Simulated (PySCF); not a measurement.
Gas-phase reaction: C₂Cl₄ + 2 C₄H₁₀ (n-butane) → 2 CH₂Cl₂ + 4 C₂H₄

Computed with PySCF (xtb for GFN2) and rigid-rotor harmonic-oscillator thermochemistry at 1 bar. 'Table' is the NASA 1993 thermochemical table (part measured, part estimated). † marks an energy on the PBE0/def2-TZVP geometry and frequencies; other levels use their own. MP2 freezes the core. 6-31G* has spherical d functions here. All species are closed-shell singlets. B3LYP is the form with VWN-RPA correlation. MP2 isn't extrapolated to the basis-set limit. The table's entry may be an old estimate for C₂Cl₄ (not checked at source).

```
level               ΔH°(298 K), kJ
------------------  --------------
table                        282.9
B3LYP/6-31G*                 292.0
B3LYP/def2-TZVP†                 …
BLYP/def2-TZVP†              188.9
GFN2-xTB                         …
HF/6-31G*                    239.1
MP2/def2-SVP†                387.6
PBE/def2-SVP                     …
PBE/def2-TZVP†                   …
PBE0/def2-SVP†               389.3
PBE0/def2-TZVP               334.3
ωB97M-V/def2-TZVP†           307.5
```

### Question
What belongs in the gaps?

### Answer

- B3LYP/def2-TZVP†, ΔH°(298 K), kJ: 231.8
- GFN2-xTB, ΔH°(298 K), kJ: 499.5
- PBE/def2-SVP, ΔH°(298 K), kJ: 367.8
- PBE/def2-TZVP†, ΔH°(298 K), kJ: 309.4
